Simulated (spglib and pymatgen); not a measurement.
Space group P4₂/mnm (No. 136); a = 4.855 Å, b = 4.855 Å, c = 9.815 Å, α = 90.00°, β = 90.00°, γ = 90.00°

```csv
atom,site,symmetry,x,y,z
Mg,2a,m.mm,0.0000,0.0000,0.0000
Bi,4e,2.mm,0.0000,0.0000,0.3332
O,8j,..m,0.3082,0.3082,0.3352
O,4f,m.2m,0.3023,0.3023,0.0000
```

Q: Do the factor-group analysis of the Γ-point phonons.

A: Point group 4/mmm, 18 atoms in the primitive cell, 54 modes. Γ = 4A1g + 2A2g + 2B1g + 4B2g + 6Eg + A1u + 5A2u + 5B1u + B2u + 9Eu. Acoustic: A2u + Eu. IR active: 4A2u + 8Eu. Raman active: 4A1g + 2B1g + 4B2g + 6Eg. Silent: 2A2g + A1u + 5B1u + B2u. (Labels as in phonopy's character tables, standard setting.)

Coordinates from mp-28447 of the Materials Project (computed, not measured). By spglib and pymatgen, symprec 0.01 Å.
